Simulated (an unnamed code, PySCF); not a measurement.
Energy difference 4 R1 + 10 R2 + R3 → 4 P1, each structure at its B3LYP-D3(BJ)/def2-TZVP stationary point, reached from a drawn start (curvature not checked).
R1, NbO2 (SMILES [O]=[Nb]=[O]) (charge 0, multiplicity 2):
```xyz
3

Nb     0.005     0.006    -0.694
O      1.358    -0.006     0.356
O     -1.363     0.000     0.338
```
P1, H5NbO5 (SMILES [OH][Nb]([OH])([OH])([OH])[OH]) (charge 0, multiplicity 1):
| atom | x (Å) | y (Å) | z (Å) |
|---|---|---|---|
| Nb | -0.1759 | 0.0337 | 0.0850 |
| O | -0.0531 | 0.1414 | 1.9740 |
| H | 0.3575 | 0.1358 | 2.8381 |
| O | 0.0593 | -0.1324 | -1.8274 |
| H | 0.8930 | -0.2960 | -2.2763 |
| O | 1.7568 | -0.2794 | 0.0332 |
| H | 2.2212 | -0.2976 | 0.8750 |
| O | -0.9269 | 1.7840 | -0.1091 |
| H | -1.0244 | 2.1725 | -0.9847 |
| O | -1.4379 | -1.4058 | 0.1056 |
| H | -1.6697 | -1.8561 | -0.7134 |
R2: H2O (SMILES O), charge 0, multiplicity 1.
R3, O2 (SMILES O=O) (charge 0, multiplicity 3):
```xyz
2

O      0.0000     0.0000     0.6022
O      0.0000     0.0000    -0.6022
```

P less R. No zero-point or thermal terms; singlets are restricted closed shells; open shells are unrestricted; no spin–orbit coupling. The spin states of the d-block species are the ones drawn and need not be the lowest.

Cores are frozen in the correlated methods.

Run with the unnamed code with Gaussian orbitals; PySCF for the D3/D4 terms. No computed number here is a measurement. Elements past Kr take the def2 small-core potentials, without spin–orbit coupling.

### Question
What reaction energy does B2PLYP/def2-TZVPP give?

### Answer
-579.8 kcal/mol

### Question
Predict the reaction energy from CAM-B3LYP/def2-TZVPP.

### Answer
-646.9 kcal/mol

### Question
What reaction energy does r2SCAN-D3(BJ)/def2-TZVPP give?

### Answer
-645.7 kcal/mol
